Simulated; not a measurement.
C2H3O2 (SMILES O=CC=[OH+]), charge +1, singlet, geometry from GFN2-xTB; the program with CAM-B3LYP/6-311G**.

The input:
Input for the program:
```yaml
crystal:
  periodic: [false, false, false]
  atoms:
    - {symbol: C, position_ang: [-0.04396386, 0.69544035, 0.00935354]}
    - {symbol: C, position_ang: [-0.06464198, -0.82995851, -0.02787455]}
    - {symbol: O, position_ang: [0.95492356, 1.40616129, 0.09362745]}
    - {symbol: H, position_ang: [-1.02152515, 1.20407087, -0.04387263]}
    - {symbol: O, position_ang: [-1.09460501, -1.41727701, -0.09392788]}
    - {symbol: H, position_ang: [0.92972043, -1.30803517, 0.01232143]}
    - {symbol: H, position_ang: [1.86089146, 0.99999905, 0.14508080]}
basis:
  gaussian:
    orbitals: 6-311G__.json
    fitting: {mean_field: cc-pVTZ-JKFIT}
hamiltonian:
  xc: cam_b3lyp
total_charge: 1
```
The basis file holds 6-311G** in the JSON format of the Basis Set Exchange.

Q: What does the program print? Leave out banner, timings and long lists.

A: 
```
Functional definition: CAM-B3LYP
406 factors; integrals over basis functions are off by at most 1.6e-1 eV
406 factors; integrals over basis functions are off by at most 6.8e-7 eV
mean field evaluation 1: about -6197.0863 eV, gradient 7.5e1 eV
mean field evaluation 2: about -6187.7336 eV, gradient 1.0e2 eV
mean field evaluation 4: about -6205.8133 eV, gradient 5.1e0 eV
mean field evaluation 8: about -6205.8580 eV, gradient 8.4e-2 eV
mean field -6205.85806238 eV, -228.0610773109 hartree, gradient 5.3e-5 eV, S^2 0.000000; 0 other end points of the search recorded, 0 dependent functions left out
reference -6205.85814836 eV, -228.0610804704 hartree; 15, 15 occupied and 75, 75 virtual orbitals, 406 factors
Total energy: -6205.85814836 eV, -228.0610804704 hartree
```
